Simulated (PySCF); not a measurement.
C2Br2ClF, SMILES FC(Cl)=C(Br)Br.

Geometry: PBE-D3(BJ)/def2-SVP. The structure was generated by enumeration, and PubChem lists no compound with its InChIKey, so it may never have been made.

Vertical ionisation energy (IE) and electron affinity (EA) in eV. Rows of orbital energies are one-electron estimates. Where ΔSCF, EOM or ADC give a negative EA the extra electron is unbound and the value depends on the basis.

```tsv
level	IE	EA
−ε(HOMO), −ε(LUMO), CAM-B3LYP/def2-TZVP (PySCF)	8.55	-0.03
−ε(HOMO), −ε(LUMO), PBE/def2-TZVP (PySCF)	…	…
```

Problem. Complete the blanks. (Estimate from the structure and the level; the computed values follow.)

Solution. 
- −ε(HOMO), −ε(LUMO), PBE/def2-TZVP (PySCF), IE: 6.08
- −ε(HOMO), −ε(LUMO), PBE/def2-TZVP (PySCF), EA: 2.11
